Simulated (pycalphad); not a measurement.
Computed with pycalphad from the COST 507 light-alloy database (1999), at 1 atm. No gas phase is included, though pure Mg would boil below 1500 K. The database dates from 1999; later assessments differ in places, in temperatures and in the compounds included. The system is extrapolated from its subsystems; higher-order compounds may be missing. Phase fractions are per mole of atoms.

Question: Give the equilibrium state of Mg-8.519Cu-0.967Cr-0.5645Al (wt.%) at 500 K.

Answer: 
```
T = 500.00 K, P = 101325 Pa, N = 1 mol of atoms
G = -18903 J/mol, H = 4133 J/mol, S = 46.07 J/(mol K)  (SER reference)
chemical potentials (J/mol): Mg -17789, Cu -45682, Cr -16057, Al -46882
phase             fraction      x(Mg)      x(Cu)      x(Cr)      x(Al)
HCP_A3              0.8942     0.9999   6.93e-06   1.14e-05    6.8e-05
CUMG2               0.0845     0.6667     0.3333       none       none
LAVES_C15           0.0141     0.3335     0.4569   1.52e-05     0.2095
ALCR2               0.0072       none       none     0.6667     0.3333
```

Question: Give the equilibrium state of Mg-8.519Cu-0.967Cr-0.5645Al (wt.%) at 1500 K.

Answer: 
```
T = 1500.00 K, P = 101325 Pa, N = 1 mol of atoms
G = -91528 J/mol, H = 45047 J/mol, S = 91.05 J/(mol K)  (SER reference)
chemical potentials (J/mol): Mg -89331, Cu -146881, Cr -69287, Al -145179
phase             fraction      x(Mg)      x(Cu)      x(Cr)      x(Al)
LIQUID              0.9958     0.9592     0.0347   0.000823     0.0052
BCC_A2              0.0042      6e-05   1.41e-09     0.9440     0.0560
```

Database names, with the compositions (at.%) that they take in these runs: CUMG2: Mg 67 Cu 33; LAVES_C15: Cu 45-47 Mg 33 Al 19-22; ALCR2: Cr 67 Al 33. BCC_A2 is bcc; HCP_A3 is hcp. An entry "none" or "no" means that the model of the phase leaves that element out.
